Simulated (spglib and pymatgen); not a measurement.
```yaml
crystal:
  lattice:
    - [0.00000, 5.21174, 5.21174]
    - [5.21174, 0.00000, 5.21174]
    - [5.21174, 5.21174, 0.00000]
  atoms:
    - { symbol: Ta, position: [0.75000, 0.75000, 0.75000] }
    - { symbol: Ta, position: [0.25000, 0.25000, 0.25000] }
    - { symbol: Ni, position: [0.00000, 0.00000, 0.00000] }
    - { symbol: Ni, position: [0.61575, 0.61575, 0.15275] }
    - { symbol: Ni, position: [0.38425, 0.38425, 0.84725] }
    - { symbol: Ni, position: [0.38425, 0.84725, 0.38425] }
    - { symbol: Ni, position: [0.61575, 0.15275, 0.61575] }
    - { symbol: Ni, position: [0.61575, 0.61575, 0.61575] }
    - { symbol: Ni, position: [0.38425, 0.38425, 0.38425] }
    - { symbol: Ni, position: [0.84725, 0.38425, 0.38425] }
    - { symbol: Ni, position: [0.15275, 0.61575, 0.61575] }
    - { symbol: Ni, position: [0.00000, 0.00000, 0.34066] }
    - { symbol: Ni, position: [0.00000, 0.00000, 0.65934] }
    - { symbol: Ni, position: [0.34066, 0.65934, 0.00000] }
    - { symbol: Ni, position: [0.65934, 0.34066, 0.00000] }
    - { symbol: Ni, position: [0.34066, 0.00000, 0.00000] }
    - { symbol: Ni, position: [0.65934, 0.00000, 0.00000] }
    - { symbol: Ni, position: [0.00000, 0.34066, 0.65934] }
    - { symbol: Ni, position: [0.00000, 0.65934, 0.34066] }
    - { symbol: Ni, position: [0.00000, 0.34066, 0.00000] }
    - { symbol: Ni, position: [0.00000, 0.65934, 0.00000] }
    - { symbol: Ni, position: [0.65934, 0.00000, 0.34066] }
    - { symbol: Ni, position: [0.34066, 0.00000, 0.65934] }
    - { symbol: B, position: [0.73199, 0.73199, 0.26801] }
    - { symbol: B, position: [0.26801, 0.26801, 0.73199] }
    - { symbol: B, position: [0.26801, 0.73199, 0.73199] }
    - { symbol: B, position: [0.73199, 0.26801, 0.26801] }
    - { symbol: B, position: [0.73199, 0.26801, 0.73199] }
    - { symbol: B, position: [0.26801, 0.73199, 0.26801] }
```

**Question.** Write the same structure as an XYZ file.

**Answer.** 
```xyz
29
Lattice="0.0000 5.2117 5.2117 5.2117 0.0000 5.2117 5.2117 5.2117 0.0000" Properties=species:S:1:pos:R:3 pbc="T T T"
Ta     7.8176     7.8176     7.8176
Ta     2.6059     2.6059     2.6059
Ni     0.0000     0.0000     0.0000
Ni     4.0052     4.0052     6.4183
Ni     6.4183     6.4183     4.0052
Ni     6.4183     4.0052     6.4183
Ni     4.0052     6.4183     4.0052
Ni     6.4183     6.4183     6.4183
Ni     4.0052     4.0052     4.0052
Ni     4.0052     6.4183     6.4183
Ni     6.4183     4.0052     4.0052
Ni     1.7754     1.7754     0.0000
Ni     3.4363     3.4363     0.0000
Ni     8.6481     6.9872     5.2117
Ni     1.7754     3.4363     5.2117
Ni     0.0000     1.7754     1.7754
Ni     0.0000     3.4363     3.4363
Ni     5.2117     8.6481     6.9872
Ni     5.2117     1.7754     3.4363
Ni     1.7754     0.0000     1.7754
Ni     3.4363     0.0000     3.4363
Ni     1.7754     5.2117     3.4363
Ni     8.6481     5.2117     6.9872
B      5.2117     5.2117     7.6299
B      5.2117     5.2117     2.7936
B      7.6299     5.2117     5.2117
B      2.7936     5.2117     5.2117
B      5.2117     7.6299     5.2117
B      5.2117     2.7936     5.2117
```

Structure: Materials Project mp-1192512, relaxed with DFT. (spglib and pymatgen; tolerance 0.01 Å.)
